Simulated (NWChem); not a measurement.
```
            SMILES   formula  geometry optimised at
-  ---------------  --------  ---------------------
A  F[SiH2]S[SiH2]F  Si2H4SF2          PBE0/def2-SVP
B        CB(F)CC#N   C3H5BFN    PBE-D3(BJ)/def2-SVP
C         C#CCSC=O    C4H4OS          PBE0/def2-SVP
D   [AsH2][AlH][F]   AlAsH3F          PBE0/def2-SVP
```

Task: Rank by dipole moment, lowest first, as NWChem gives it at PBE0/6-31G*. Flexible species stand in one conformer each, which need not be the lowest.

Result: A (0.52 D), D (1.32 D), B (2.84 D), C (3.45 D)
